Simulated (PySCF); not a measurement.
Gas-phase reaction: 2 SiF4.NH3 → N2 + 6 H + 2 SiF4

Method: PySCF energies plus ideal-gas RRHO corrections (1 bar). † marks an energy on the PBE0/def2-TZVP geometry and frequencies. MP2 freezes the core. Open shells (unrestricted): H (multiplicity 2); the rest are closed-shell singlets. Adducts (SiF4.NH3) have no counterpoise correction, and HF, PBE, BLYP, B3LYP and PBE0 lack dispersion. SiF4.NH3: computed as isolated molecules; such fragments, hydroxides, amides, oligomers or adducts are transient or little studied in the gas. MP2 isn't extrapolated to the basis-set limit; its ΔH°(298 K) is 1332.3 kJ in def2-SVP and 1367.3 kJ in def2-TZVPP. The harmonic model lacks anharmonicity and excited electronic states, which grow with temperature; levels with a mode under 35 cm⁻¹ are left out. Internal rotation in SiF4.NH3 is treated as a harmonic vibration of one conformer, which makes the entropy rough.

ΔH° and ΔS° at 298 K: MP2/def2-SVP† 1332 kJ, 767 J/K; MP2/def2-TZVPP† 1367 kJ, 767 J/K; PBE/def2-TZVP† 1410 kJ, 767 J/K; r2SCAN/def2-TZVP† 1459 kJ, 767 J/K; ωB97M-V/def2-TZVP† 1458 kJ, 767 J/K.

Question: With the heat capacities included, give log10 K (1 bar) at 800, 1000, 1600, 2000, 2500 K from MP2/def2-SVP†, MP2/def2-TZVPP†, PBE/def2-TZVP†, r2SCAN/def2-TZVP†, ωB97M-V/def2-TZVP†.

Answer: 
| T (K) | MP2/def2-SVP† | MP2/def2-TZVPP† | PBE/def2-TZVP† | r2SCAN/def2-TZVP† | ωB97M-V/def2-TZVP† |
|---|---|---|---|---|---|
| 800 | -45.8 | -48.1 | -50.9 | -54.1 | -54.0 |
| 1000 | -28.1 | -29.9 | -32.1 | -34.7 | -34.6 |
| 1600 | -1.4 | -2.5 | -3.9 | -5.5 | -5.5 |
| 2000 | 7.5 | 6.6 | 5.5 | 4.2 | 4.2 |
| 2500 | 14.6 | 13.9 | 13.0 | 12.0 | 12.0 |
